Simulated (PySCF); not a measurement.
PySCF input file for C₈H₈, SMILES c1cc(=C)ccc1=C, PBE/def2-TZVP. Geometry optimised at B3LYP-D3(BJ)/def2-SVP.

```python
import numpy as np
from pyscf import gto, scf, dft, lo
from pyscf.data import radii

mol = gto.M(
    atom='''
    C     0.00000000    0.00000000   -2.80556042
    C     0.00000000    0.00000000   -1.44920808
    C     0.00000000    1.24054324   -0.67577139
    C     0.00000000    1.24054323    0.67577140
    C     0.00000000   -0.00000000    1.44920808
    C     0.00000000   -0.00000000    2.80556042
    C     0.00000000   -1.24054324    0.67577139
    C     0.00000000   -1.24054323   -0.67577140
    H     0.00000000    0.93409886   -3.37249618
    H     0.00000000   -0.93409886   -3.37249618
    H     0.00000000    2.18436610   -1.22760019
    H     0.00000000    2.18436610    1.22760019
    H     0.00000000   -0.93409886    3.37249618
    H     0.00000000    0.93409886    3.37249618
    H     0.00000000   -2.18436610    1.22760019
    H     0.00000000   -2.18436610   -1.22760019
    ''',
    basis='def2-TZVP',
    charge=0,
    spin=0,
    symmetry=True,
    max_memory=1600,
    verbose=4,
)
mf = dft.RKS(mol, xc='pbe').density_fit(auxbasis='def2-universal-jkfit')
mf.grids.level = 3
mf.conv_tol = 1e-10
mf.max_cycle = 100
mf.kernel()
mf.analyze()

# [left out here: the lines that compute and print the populations, bond orders and multipoles]
```

Output:

```
PySCF version 2.14.0

[INPUT] verbose = 4
[INPUT] num. atoms = 16
[INPUT] num. electrons = 56
[INPUT] charge = 0
[INPUT] spin (= nelec alpha-beta = 2S) = 0
[INPUT] symmetry True subgroup None
[INPUT] Mole.unit = angstrom
[INPUT] Symbol           X                Y                Z      unit          X                Y                Z       unit  Magmom
[INPUT]  1 C      0.000000000000   0.000000000000  -2.805560420000 AA    0.000000000000   0.000000000000  -5.301740819720 Bohr   0.0
[INPUT]  2 C      0.000000000000   0.000000000000  -1.449208080000 AA    0.000000000000   0.000000000000  -2.738606368707 Bohr   0.0
[INPUT]  3 C      0.000000000000   1.240543240000  -0.675771390000 AA    0.000000000000   2.344286969281  -1.277022849917 Bohr   0.0
[INPUT]  4 C      0.000000000000   1.240543230000   0.675771400000 AA    0.000000000000   2.344286950383   1.277022868814 Bohr   0.0
[INPUT]  5 C      0.000000000000   0.000000000000   1.449208080000 AA    0.000000000000   0.000000000000   2.738606368707 Bohr   0.0
[INPUT]  6 C      0.000000000000   0.000000000000   2.805560420000 AA    0.000000000000   0.000000000000   5.301740819720 Bohr   0.0
[INPUT]  7 C      0.000000000000  -1.240543240000   0.675771390000 AA    0.000000000000  -2.344286969281   1.277022849917 Bohr   0.0
[INPUT]  8 C      0.000000000000  -1.240543230000  -0.675771400000 AA    0.000000000000  -2.344286950383  -1.277022868814 Bohr   0.0
[INPUT]  9 H      0.000000000000   0.934098860000  -3.372496180000 AA    0.000000000000   1.765191018668  -6.373094136342 Bohr   0.0
[INPUT] 10 H      0.000000000000  -0.934098860000  -3.372496180000 AA    0.000000000000  -1.765191018668  -6.373094136342 Bohr   0.0
[INPUT] 11 H      0.000000000000   2.184366100000  -1.227600190000 AA    0.000000000000   4.127853684784  -2.319828149564 Bohr   0.0
[INPUT] 12 H      0.000000000000   2.184366100000   1.227600190000 AA    0.000000000000   4.127853684784   2.319828149564 Bohr   0.0
[INPUT] 13 H      0.000000000000  -0.934098860000   3.372496180000 AA    0.000000000000  -1.765191018668   6.373094136342 Bohr   0.0
[INPUT] 14 H      0.000000000000   0.934098860000   3.372496180000 AA    0.000000000000   1.765191018668   6.373094136342 Bohr   0.0
[INPUT] 15 H      0.000000000000  -2.184366100000   1.227600190000 AA    0.000000000000  -4.127853684784   2.319828149564 Bohr   0.0
[INPUT] 16 H      0.000000000000  -2.184366100000  -1.227600190000 AA    0.000000000000  -4.127853684784  -2.319828149564 Bohr   0.0

nuclear repulsion = 320.528505181541
point group symmetry = D2h
symmetry origin: [ 0.00000000e+00  0.00000000e+00 -9.51619735e-17]
symmetry axis x: [1. 0. 0.]
symmetry axis y: [ 0.00000000e+00  1.00000000e+00 -5.52665288e-10]
symmetry axis z: [0.00000000e+00 5.52665288e-10 1.00000000e+00]
num. orbitals of irrep Ag = 59
num. orbitals of irrep B1g = 18
num. orbitals of irrep B2g = 26
num. orbitals of irrep B3g = 45
num. orbitals of irrep Au = 18
num. orbitals of irrep B1u = 59
num. orbitals of irrep B2u = 45
num. orbitals of irrep B3u = 26
number of shells = 120
number of NR pGTOs = 432
number of NR cGTOs = 296
basis = def2-TZVP
ecp = {}


[settings echo left out]
init E= -310.068325442627
HOMO (B3u) = -0.259490047967089  LUMO (B2g) = -0.164823120484956  gap/eV = 2.57602
cycle= 1 E= -309.224313649713  delta_E= 0.844  |g|= 0.563  |ddm|= 3.33
HOMO (B3u) = -0.109391907743285  LUMO (B2g) = -0.0225763209650152  gap/eV = 2.36237
cycle= 2 E= -309.148409438609  delta_E= 0.0759  |g|= 0.757  |ddm|= 1.27
HOMO (B3u) = -0.188683737756178  LUMO (B2g) = -0.0986239774563912  gap/eV = 2.45065
cycle= 3 E= -309.307904748948  delta_E= -0.159  |g|= 0.152  |ddm|= 0.935
HOMO (B3u) = -0.190024076051663  LUMO (B2g) = -0.0989250629377414  gap/eV = 2.47893
cycle= 4 E= -309.311936014146  delta_E= -0.00403  |g|= 0.0916  |ddm|= 0.162
HOMO (B3u) = -0.18724787961831  LUMO (B2g) = -0.0964643264672027  gap/eV = 2.47035
cycle= 5 E= -309.314119679308  delta_E= -0.00218  |g|= 0.015  |ddm|= 0.0666
HOMO (B3u) = -0.187628514813787  LUMO (B2g) = -0.0969231039876058  gap/eV = 2.46822
cycle= 6 E= -309.314172327371  delta_E= -5.26e-05  |g|= 0.00591  |ddm|= 0.0166
HOMO (B3u) = -0.187510150623889  LUMO (B2g) = -0.0968248995974781  gap/eV = 2.46767
cycle= 7 E= -309.314180825663  delta_E= -8.5e-06  |g|= 0.000674  |ddm|= 0.0038
HOMO (B3u) = -0.187524905530706  LUMO (B2g) = -0.0968344071002453  gap/eV = 2.46781
cycle= 8 E= -309.314180963765  delta_E= -1.38e-07  |g|= 0.000119  |ddm|= 0.00111
HOMO (B3u) = -0.187528358455881  LUMO (B2g) = -0.0968385342549744  gap/eV = 2.46780
cycle= 9 E= -309.314180968762  delta_E= -5e-09  |g|= 1.19e-05  |ddm|= 0.000229
HOMO (B3u) = -0.187528238941496  LUMO (B2g) = -0.0968382754960584  gap/eV = 2.46780
cycle= 10 E= -309.314180968806  delta_E= -4.31e-11  |g|= 1.16e-06  |ddm|= 2.15e-05
HOMO (B3u) = -0.187528179159948  LUMO (B2g) = -0.0968382398031274  gap/eV = 2.46780
Extra cycle  E= -309.314180968803  delta_E= 2.39e-12  |g|= 2.81e-06  |ddm|= 3.66e-06
converged SCF energy = -309.314180968803
[...]
pop of  5 C 4py           0.00025
pop of  5 C 4pz           0.00114
pop of  5 C 3dxy          0.00013
pop of  5 C 3dyz          0.00062
pop of  5 C 3dz^2         0.00210
pop of  5 C 3dxz          0.00032
pop of  5 C 3dx2-y2       0.00177
pop of  5 C 4dxy          0.00003
pop of  5 C 4dyz          0.00066
pop of  5 C 4dz^2         0.00004
pop of  5 C 4dxz          0.00012
pop of  5 C 4dx2-y2       0.00004
pop of  5 C 4f-3          0.00035
pop of  5 C 4f-2          0.00002
pop of  5 C 4f-1          0.00017
pop of  5 C 4f+0          0.00078
pop of  5 C 4f+1          0.00013
pop of  5 C 4f+2          0.00063
pop of  5 C 4f+3          0.00013
pop of  6 C 1s            1.99985
pop of  6 C 2s            0.98974
pop of  6 C 3s            0.00370
pop of  6 C 4s            0.00040
pop of  6 C 5s            0.00007
pop of  6 C 2px           0.99388
pop of  6 C 2py           1.05676
pop of  6 C 2pz           1.05291
pop of  6 C 3px           0.00196
pop of  6 C 3py           0.00387
pop of  6 C 3pz           0.00457
pop of  6 C 4px           0.00015
pop of  6 C 4py           0.00065
pop of  6 C 4pz           0.00101
pop of  6 C 3dxy          0.00026
pop of  6 C 3dyz          0.00073
pop of  6 C 3dz^2         0.00169
pop of  6 C 3dxz          0.00106
pop of  6 C 3dx2-y2       0.00158
pop of  6 C 4dxy          0.00008
pop of  6 C 4dyz          0.00060
pop of  6 C 4dz^2         0.00034
pop of  6 C 4dxz          0.00010
pop of  6 C 4dx2-y2       0.00018
pop of  6 C 4f-3          0.00038
pop of  6 C 4f-2          0.00002
pop of  6 C 4f-1          0.00017
pop of  6 C 4f+0          0.00082
pop of  6 C 4f+1          0.00014
pop of  6 C 4f+2          0.00057
pop of  6 C 4f+3          0.00021
pop of  7 C 1s            1.99985
pop of  7 C 2s            0.98974
pop of  7 C 3s            0.00370
pop of  7 C 4s            0.00040
pop of  7 C 5s            0.00007
pop of  7 C 2px           0.99388
pop of  7 C 2py           1.05676
pop of  7 C 2pz           1.05291
pop of  7 C 3px           0.00196
pop of  7 C 3py           0.00387
pop of  7 C 3pz           0.00457
pop of  7 C 4px           0.00015
pop of  7 C 4py           0.00065
pop of  7 C 4pz           0.00101
pop of  7 C 3dxy          0.00026
pop of  7 C 3dyz          0.00073
pop of  7 C 3dz^2         0.00169
pop of  7 C 3dxz          0.00106
pop of  7 C 3dx2-y2       0.00158
pop of  7 C 4dxy          0.00008
pop of  7 C 4dyz          0.00060
pop of  7 C 4dz^2         0.00034
pop of  7 C 4dxz          0.00010
pop of  7 C 4dx2-y2       0.00018
pop of  7 C 4f-3          0.00038
pop of  7 C 4f-2          0.00002
pop of  7 C 4f-1          0.00017
pop of  7 C 4f+0          0.00082
pop of  7 C 4f+1          0.00014
pop of  7 C 4f+2          0.00057
pop of  7 C 4f+3          0.00021
pop of  8 H 1s            0.86933
pop of  8 H 2s            0.00450
pop of  8 H 3s            0.00259
pop of  8 H 2px           0.00034
pop of  8 H 2py           0.00049
pop of  8 H 2pz           0.00023
pop of  9 H 1s            0.86933
pop of  9 H 2s            0.00450
pop of  9 H 3s            0.00259
pop of  9 H 2px           0.00034
pop of  9 H 2py           0.00049
pop of  9 H 2pz           0.00023
pop of  10 H 1s           0.87162
pop of  10 H 2s           0.00461
pop of  10 H 3s           0.00269
pop of  10 H 2px          0.00021
pop of  10 H 2py          0.00055
pop of  10 H 2pz          0.00020
pop of  11 H 1s           0.87162
pop of  11 H 2s           0.00461
pop of  11 H 3s           0.00269
pop of  11 H 2px          0.00021
pop of  11 H 2py          0.00055
pop of  11 H 2pz          0.00020
pop of  12 H 1s           0.86933
pop of  12 H 2s           0.00450
pop of  12 H 3s           0.00259
pop of  12 H 2px          0.00034
pop of  12 H 2py          0.00049
pop of  12 H 2pz          0.00023
pop of  13 H 1s           0.86933
pop of  13 H 2s           0.00450
pop of  13 H 3s           0.00259
pop of  13 H 2px          0.00034
pop of  13 H 2py          0.00049
pop of  13 H 2pz          0.00023
pop of  14 H 1s           0.87162
pop of  14 H 2s           0.00461
pop of  14 H 3s           0.00269
pop of  14 H 2px          0.00021
pop of  14 H 2py          0.00055
pop of  14 H 2pz          0.00020
pop of  15 H 1s           0.87162
pop of  15 H 2s           0.00461
pop of  15 H 3s           0.00269
pop of  15 H 2px          0.00021
pop of  15 H 2py          0.00055
pop of  15 H 2pz          0.00020
 [note: PySCF takes these on meta-Lowdin orbitals]
 ** Mulliken atomic charges  **
charge of    0C =     -0.27275
charge of    1C =      0.02439
charge of    2C =     -0.11844
charge of    3C =     -0.11844
charge of    4C =      0.02439
charge of    5C =     -0.27275
charge of    6C =     -0.11844
charge of    7C =     -0.11844
charge of    8H =      0.12251
charge of    9H =      0.12251
charge of   10H =      0.12011
charge of   11H =      0.12011
charge of   12H =      0.12251
charge of   13H =      0.12251
charge of   14H =      0.12011
charge of   15H =      0.12011
Dipole moment(X, Y, Z, Debye):  0.00000,  0.00000,  0.00000
Mulliken charges [-0.3026  0.2328 -0.1783 -0.1783  0.2328 -0.3026 -0.1783 -0.1783  0.119
  0.119   0.0943  0.0943  0.119   0.119   0.0943  0.0943] spin [0. 0. 0. 0. 0. 0. 0. 0. 0. 0. 0. 0. 0. 0. 0. 0.]
lowdin charges [-0.1587 -0.1903 -0.1005 -0.1005 -0.1903 -0.1587 -0.1005 -0.1005  0.1257
  0.1257  0.1493  0.1493  0.1257  0.1257  0.1493  0.1493] spin [0. 0. 0. 0. 0. 0. 0. 0. 0. 0. 0. 0. 0. 0. 0. 0.]
meta_lowdin charges [-0.2728  0.0244 -0.1184 -0.1184  0.0244 -0.2728 -0.1184 -0.1184  0.1225
  0.1225  0.1201  0.1201  0.1225  0.1225  0.1201  0.1201] spin [0. 0. 0. 0. 0. 0. 0. 0. 0. 0. 0. 0. 0. 0. 0. 0.]
IAO charges [-0.3236  0.0139 -0.146  -0.146   0.0139 -0.3236 -0.146  -0.146   0.151
  0.151   0.1498  0.1498  0.151   0.151   0.1498  0.1498] spin [0. 0. 0. 0. 0. 0. 0. 0. 0. 0. 0. 0. 0. 0. 0. 0.]
bond order C1-C2: Mayer 1.599, Wiberg (Lowdin) 1.852
bond order C1-C3: Mayer 0.023, Wiberg (Lowdin) 0.229
bond order C2-C3: Mayer 1.068, Wiberg (Lowdin) 1.226
bond order C2-C4: Mayer 0.032, Wiberg (Lowdin) 0.221
bond order C3-C4: Mayer 1.730, Wiberg (Lowdin) 1.857
bond order C3-C5: Mayer 0.032, Wiberg (Lowdin) 0.221
bond order C4-C5: Mayer 1.068, Wiberg (Lowdin) 1.226
bond order C1-C6: Mayer 0.126, Wiberg (Lowdin) 0.101
bond order C4-C6: Mayer 0.023, Wiberg (Lowdin) 0.229
bond order C5-C6: Mayer 1.599, Wiberg (Lowdin) 1.852
bond order C2-C7: Mayer 0.032, Wiberg (Lowdin) 0.221
bond order C4-C7: Mayer 0.014, Wiberg (Lowdin) 0.158
bond order C5-C7: Mayer 1.068, Wiberg (Lowdin) 1.226
bond order C6-C7: Mayer 0.023, Wiberg (Lowdin) 0.229
bond order C1-C8: Mayer 0.023, Wiberg (Lowdin) 0.229
bond order C2-C8: Mayer 1.068, Wiberg (Lowdin) 1.226
bond order C3-C8: Mayer 0.014, Wiberg (Lowdin) 0.158
bond order C5-C8: Mayer 0.032, Wiberg (Lowdin) 0.221
bond order C7-C8: Mayer 1.730, Wiberg (Lowdin) 1.857
bond order C1-H9: Mayer 0.955, Wiberg (Lowdin) 0.888
bond order C2-H9: Mayer -0.002, Wiberg (Lowdin) 0.110
bond order C1-H10: Mayer 0.955, Wiberg (Lowdin) 0.888
bond order C2-H10: Mayer -0.002, Wiberg (Lowdin) 0.110
bond order C3-H11: Mayer 0.964, Wiberg (Lowdin) 0.817
bond order C4-H11: Mayer 0.003, Wiberg (Lowdin) 0.109
bond order C3-H12: Mayer 0.003, Wiberg (Lowdin) 0.109
bond order C4-H12: Mayer 0.964, Wiberg (Lowdin) 0.817
bond order C5-H13: Mayer -0.002, Wiberg (Lowdin) 0.110
bond order C6-H13: Mayer 0.955, Wiberg (Lowdin) 0.888
bond order C5-H14: Mayer -0.002, Wiberg (Lowdin) 0.110
bond order C6-H14: Mayer 0.955, Wiberg (Lowdin) 0.888
bond order C7-H15: Mayer 0.964, Wiberg (Lowdin) 0.817
bond order C8-H15: Mayer 0.003, Wiberg (Lowdin) 0.109
bond order C7-H16: Mayer 0.003, Wiberg (Lowdin) 0.109
bond order C8-H16: Mayer 0.964, Wiberg (Lowdin) 0.817
dipole / D [ 0. -0. -0.] traceless quadrupole (Buckingham) / D A [[-9.7991  0.      0.    ]
 [ 0.      5.8174  0.    ]
 [ 0.      0.      3.9818]]
ESP charges [-0.6096  0.3829 -0.2531 -0.2531  0.3829 -0.6096 -0.2531 -0.2531  0.2065
  0.2065  0.1599  0.1599  0.2065  0.2065  0.1599  0.1599]
```

The calculation finished and met its thresholds.

Cost: around 70 core-seconds (rough).
